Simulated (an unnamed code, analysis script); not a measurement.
## TiAu: energy less the state without spin against total moment, fitted and tested on a withheld row

System: TiAu, 1 Ti and 1 Au in the cell, space group Pm-3m. Cell as run: a = 3.254, b = 3.254, c = 3.254 Å, angles 90.0, 90.0, 90.0°, 2 atoms. From the study “Fixed-spin-moment curve of TiAu”.

Method: Free energy against the fixed total moment and moment against field, from collinear runs; PBE, PAW default (analysis script 1). Settings shared by all rows: cutoff 420 eV, 10×10×10 k-mesh, Fermi-Dirac occupations, smearing width 0.1 eV. At this level the system is magnetic: the free run keeps 0.639 μB on the largest site. No other order was typed. Semilocal functionals tend to overstate moments this weak, since they lack spin fluctuations. The free run, at 0.884 μB, lies 11.8 meV under the state without spin and so below every fixed moment tried: the minimum falls between two of them. Among the fixed moments, E(M) falls 10.6 meV below the state without spin and is lowest near 0.714 μB on this grid. I·N/2 = 1.2 is over 1, so the state without spin is unstable to a uniform moment.

Results; the value marked ? is withheld:

```tsv
total moment (μB/cell)	energy less the state without spin (meV/cell)
0	0.0
0.357	?
0.714	-10.6
1.071	-9.7
1.429	16.4
1.786	95.1
2.143	225.0
2.5	422.3
```

**Question.** Choose a law, fit it, and give the withheld energy less the state without spin (total moment = 0.357 μB/cell).

**Law.** Time reversal makes the energy even in the moment, so it is expanded as a Landau series from the state without spin. In symbols, E = c2 M² + c4 M⁴ + c6 M⁶, with energy less the state without spin in meV/cell.

**Fit.** Least squares on 6 rows gives c2 = -33.747, c4 = 23.277 and c6 = -1.1317.

```tsv
total moment (μB/cell)	computed	fit	computed − fit
0.714	-10.6	-11.30	0.70
1.071	-9.7	-9.79	0.09
1.429	16.4	18.51	-2.11
1.786	95.1	92.46	2.64
2.143	225.0	226.33	-1.33
2.5	422.3	422.05	0.25
```

The quadratic term is negative, so within this fit the state without spin is unstable against a small uniform moment.

**Prediction.** At total moment = 0.357 μB/cell the law predicts -3.93 meV/cell. The computed value is -3.9 meV/cell, within one unit of its last digit of the prediction. The row lies between zero, where the law vanishes, and the first fitted row, so this is an interpolation. The miss is of the size of the rounding of the printed values.

Measured cost of this study's runs, whether or not they are used above (unnamed code, TiAu, 2 atoms, k-mesh 10×10×10, cutoff 420 eV), all on 1 thread of Arm Neoverse V2, shared host:

| run | level | runs | wall time |
| --- | --- | --- | --- |
| SCF (altered settings) | PBE, spin-polarised | 1 | 6.4 s |
| SCF | PBE, spin-polarised | 13 | 4.8 to 7.8 s each |
| SCF | PBE | 1 | 1.5 s |

[Logs and program files are shortened in this print: banners, set-up blocks, solver, clock and traceback lines can be left out without a mark of their own.]

[Logs are printed without paths, hosts, clocks, repeated set-up lines and the standing remarks that a program may print on its own settings, such as how far it seeks lower states.]

[Hosts, paths, dates, database ids (printed as entryN), source tags and the programs' standing remarks are cut or masked in the printed files.]
